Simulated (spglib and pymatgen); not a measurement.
The cell below is in an arbitrary setting: basis, origin, orientation and order of atoms are not standard.

```yaml
crystal:
  lattice:
    - [0.00000, -8.58168, 8.58168]
    - [4.29084, -4.29084, -4.29084]
    - [0.00000, 8.58168, 0.00000]
  atoms:
    - { symbol: Nd, position: [0.11538, 0.85706, 0.85073] }
    - { symbol: Nd, position: [0.86538, 0.85706, 0.10073] }
    - { symbol: Nd, position: [0.49038, 0.35706, 0.85073] }
    - { symbol: Nd, position: [0.61538, 0.10706, 0.22573] }
    - { symbol: Nd, position: [0.36538, 0.60706, 0.22573] }
    - { symbol: Nd, position: [0.99038, 0.35706, 0.10073] }
    - { symbol: S, position: [0.38828, 0.50496, 0.52153] }
    - { symbol: S, position: [0.24038, 0.50496, 0.72573] }
    - { symbol: S, position: [0.59248, 0.20916, 0.57783] }
    - { symbol: S, position: [0.09248, 0.70916, 0.07783] }
    - { symbol: S, position: [0.88828, 0.00496, 0.52153] }
    - { symbol: S, position: [0.24038, 0.00496, 0.72573] }
    - { symbol: S, position: [0.74038, 0.20916, 0.07783] }
    - { symbol: S, position: [0.74038, 0.70916, 0.57783] }
```

Problem. Find the space group, the conventional cell and the occupied Wyckoff positions.

Solution. Cubic, point group -43m, Pearson symbol cI28; the primitive cell holds 14 atoms. Sites, in one of the equivalent choices of origin:

Space group I-43d (No. 220); a = 8.5817 Å, b = 8.5817 Å, c = 8.5817 Å, α = 90.00°, β = 90.00°, γ = 90.00°

```json
[
 {"atom": "Nd", "site": "12a", "symmetry": "-4..", "x": "0.0000", "y": "0.2500", "z": "0.3750"},
 {"atom": "S", "site": "16c", "symmetry": ".3.", "x": "0.0739", "y": "0.0739", "z": "0.0739"}
]
```

Structure: Materials Project mp-2656, relaxed with DFT. By spglib and pymatgen, symprec 0.01 Å.
